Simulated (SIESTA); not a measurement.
SIESTA 5.4.2, DFT, PBE, numerical atomic orbitals DZP, PseudoDojo PBE standard norm-conserving (rewritten from UPF to PSML): ZnCu2SnS4, atoms displaced (from the phase in space group 121, mp-1025500) (S4Cu2ZnSn), 8 atoms, spin-polarised from a ferromagnetic start (1 μB on Cu), ending non-magnetic. Basis and mesh were picked for this test and aren't claimed converged.

- cell: 6.61, 6.61, 6.61 Å; 131.8, 131.8, 70.5°
- distance to the nearest atom: 2.23 to 2.39 Å
- task: scf
- k mesh: 4×4×4
- PAO.BasisSize: DZP
- PAO.EnergyShift: 0.01 Ry
- MeshCutoff: 300 Ry
- ElectronicTemperature: 300 K
- MaxSCFIterations: 200
- SCF.Mixer.Method: Pulay
- SCF.DM.Tolerance: 0.0001
- Spin: polarized
- Diag.ParallelOverK: true
- SolutionMethod: diagon (default)
- Diag.Algorithm: Divide-and-Conquer (default)
- SCF.H.Tolerance: 0.001 eV (default)
- SCF.Mixer.Variant: stable (default)
- k-points (for each spin): 44
- basis orbitals: 127
- electrons: 96
- real-space mesh: 60×60×48

Settings of this run: SCF.Mixer.Weight = 0.01, SCF.Mixer.History = 6, SCF.Mix = Hamiltonian, SCF.Mix.Spin = all, SCF.Mix.First = true, SCF.Mixer.Restart = 0; 2 ranks.

```
iteration   FreeEng (eV)     dDmax  dHmax (eV)
---------  -------------  --------  ----------
1          -18879.371979  0.692927    8.124002
2          -19036.189220  0.325459   86.333919
3          -19304.249102  0.499800   36.558488
4          -19337.997641  0.485343   21.235035
5          -19336.032809  0.134801   15.775721
6          -19323.754888  0.231220   28.933263
7          -19324.881303  0.009288   28.133655
8          -19345.463948  0.288272    5.387609
9          -19343.571014  0.045495    9.577581
10         -19346.307050  0.072286    3.066383
11         -19346.282954  0.045782    3.388292
12         -19344.839680  0.065912    8.025456
13         -19345.693104  0.026179    5.639499
14         -19345.058018  0.109005    7.504893
…                      …         …           …
27         -19346.580240  0.001979    0.012263
28         -19346.580244  0.000068    0.009872
29         -19346.580246  0.000032    0.009623
30         -19346.580268  0.000256    0.009123
31         -19346.580270  0.000059    0.010319
32         -19346.580270  0.000039    0.010505
33         -19346.580269  0.000090    0.009160
34         -19346.580262  0.000191    0.008043
…                      …         …           …
45         -19346.580288  0.000039    0.001879
46         -19346.580288  0.000006    0.001742
47         -19346.580288  0.000047    0.001238
48         -19346.580288  0.000013    0.001264
49         -19346.580288  0.000062    0.001078
50         -19346.580288  0.000006    0.001075
51         -19346.580288  0.000025    0.001048
52         -19346.580288  0.000025    0.000613
```

It converged after 52 SCF iterations.

The cycle is slow. Which setting should be changed?

One answer among several that fit: SCF.Mixer.Weight = 0.25 (14 SCF iterations) or SCF.Mixer.Weight = 0.35 (14 SCF iterations) or SCF.Mixer.Weight = 0.5 (15 SCF iterations), all else kept. The other changes of this size gave: SCF.Mixer.Weight = 0.8 (20); SCF.Mixer.Weight = 0.02 (31). The first change moves the result by: energy equal as printed, forces (largest component) 0.18 meV/Å, pressure under 0.001 GPa, site moments under 0.001 μB. Counts are of single runs.
